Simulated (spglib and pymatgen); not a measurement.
# La₃Ge₅ in Fdd2

Space group Fdd2 (No. 43); a = 6.1052 Å, b = 18.2502 Å, c = 14.3792 Å, α = β = γ = 90.00°

```csv
atom,site,symmetry,x,y,z
La,16b,1,0.2463,0.0821,0.3074
La,8a,..2,0.0000,0.0000,0.5522
Ge,16b,1,0.0198,0.3382,0.1377
Ge,16b,1,0.0232,0.1747,0.4654
Ge,8a,..2,0.2500,0.2500,0.2350
```

Question: Decompose the zone-centre vibrations into irreducible representations and say which are IR or Raman active.

Answer: Point group mm2, 16 atoms in the primitive cell, 48 modes. Γ = 11A1 + 11A2 + 13B1 + 13B2. Acoustic: A1 + B1 + B2. IR active: 10A1 + 12B1 + 12B2. Raman active: 10A1 + 11A2 + 12B1 + 12B2. Silent: none. (Labels as in phonopy's character tables, standard setting.)

Question: Which tensor components does the point group allow?

Answer: 
- Point group = mm2
- Centre of inversion = no
- Chiral (Sohncke) group = no
- Spontaneous polarisation = allowed, components z
- Dielectric tensor = 3 independent; non-zero ε11, ε22, ε33
- Piezoelectric tensor = 5 independent; non-zero d15, d24, d31, d32, d33
- Elastic tensor = 9 independent; non-zero C11, C12, C13, C22, C23, C33, C44, C55, C66

(Cartesian frame: a along x, b in the xy plane; Voigt indices.)

Structure: Materials Project mp-1211671, relaxed with DFT. Analysis: spglib and pymatgen, 0.01 Å.
